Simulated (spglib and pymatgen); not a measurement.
## Rb2NiF4 in I4/mmm

Space group I4/mmm (No. 139); a = b = 4.0837 Å, c = 13.6575 Å, α = β = γ = 90.00°

```
atom  site  symmetry       x       y       z
----  ----  --------  ------  ------  ------
Rb      4e       4mm  0.0000  0.0000  0.3535
Ni      2a     4/mmm  0.0000  0.0000  0.0000
F       4c      mmm.  0.0000  0.5000  0.0000
F       4e       4mm  0.0000  0.0000  0.1462
```

Task: Generate every atomic position in the conventional cell.

Result: 14 atoms, in fractional coordinates:

```json
[
 {"atom": "Rb", "x": "0.0000", "y": "0.0000", "z": "0.3535"},
 {"atom": "Rb", "x": "0.0000", "y": "0.0000", "z": "0.6465"},
 {"atom": "Rb", "x": "0.5000", "y": "0.5000", "z": "0.1465"},
 {"atom": "Rb", "x": "0.5000", "y": "0.5000", "z": "0.8535"},
 {"atom": "Ni", "x": "0.0000", "y": "0.0000", "z": "0.0000"},
 {"atom": "Ni", "x": "0.5000", "y": "0.5000", "z": "0.5000"},
 {"atom": "F", "x": "0.0000", "y": "0.5000", "z": "0.0000"},
 {"atom": "F", "x": "0.0000", "y": "0.5000", "z": "0.5000"},
 {"atom": "F", "x": "0.5000", "y": "0.0000", "z": "0.0000"},
 {"atom": "F", "x": "0.5000", "y": "0.0000", "z": "0.5000"},
 {"atom": "F", "x": "0.0000", "y": "0.0000", "z": "0.1462"},
 {"atom": "F", "x": "0.0000", "y": "0.0000", "z": "0.8538"},
 {"atom": "F", "x": "0.5000", "y": "0.5000", "z": "0.3538"},
 {"atom": "F", "x": "0.5000", "y": "0.5000", "z": "0.6462"}
]
```

Structure: Materials Project mp-561317, relaxed with DFT. By spglib and pymatgen, symprec 0.01 Å.
